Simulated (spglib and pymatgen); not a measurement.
Simulated powder pattern, Fe Kα, λ = 1.93735 Å (kinematic, ideal powder, no thermal factors, no anomalous dispersion; the 14 strongest lines at most, above 1 %, up to 2θ = 90°):

```json
[
 {"2θ (°)": "31.30", "I/Imax (%)": "24"},
 {"2θ (°)": "44.42", "I/Imax (%)": "16"},
 {"2θ (°)": "44.67", "I/Imax (%)": "78"},
 {"2θ (°)": "46.11", "I/Imax (%)": "23"},
 {"2θ (°)": "47.09", "I/Imax (%)": "100"},
 {"2θ (°)": "48.93", "I/Imax (%)": "33"},
 {"2θ (°)": "53.98", "I/Imax (%)": "25"},
 {"2θ (°)": "54.81", "I/Imax (%)": "18"},
 {"2θ (°)": "56.57", "I/Imax (%)": "35"},
 {"2θ (°)": "57.00", "I/Imax (%)": "11"},
 {"2θ (°)": "71.84", "I/Imax (%)": "12"},
 {"2θ (°)": "75.87", "I/Imax (%)": "11"},
 {"2θ (°)": "78.00", "I/Imax (%)": "18"},
 {"2θ (°)": "82.69", "I/Imax (%)": "11"}
]
```

Q: To which candidate does the pattern belong?
A) Er2Ga8Co, P4/mmm (No. 123), a = b = 4.1704 Å, c = 10.9669 Å, α = β = γ = 90.00°
B) Er(TiGa2)2, I4/mmm (No. 139), a = b = 6.6951 Å, c = 5.4152 Å, α = β = γ = 90.00°
C) ErGaCo, Pnma (No. 62), a = 6.5771 Å, b = 4.0884 Å, c = 7.5077 Å, α = β = γ = 90.00°
D) Er(VGa2)2, I4/mmm (No. 139), a = b = 6.5515 Å, c = 5.1891 Å, α = β = γ = 90.00°

A: C, ErGaCo, Pnma (No. 62), a = 6.5771 Å, b = 4.0884 Å, c = 7.5077 Å, α = β = γ = 90.00°

Other candidates: Er2Ga8Co, DFT-relaxed, Materials Project mp-985468; Er(VGa2)2, DFT-relaxed, Materials Project mp-11436; Er(TiGa2)2, DFT-relaxed, Materials Project mp-11435.

Structure: Materials Project mp-11433, relaxed with DFT. Analysis: spglib and pymatgen, 0.01 Å.
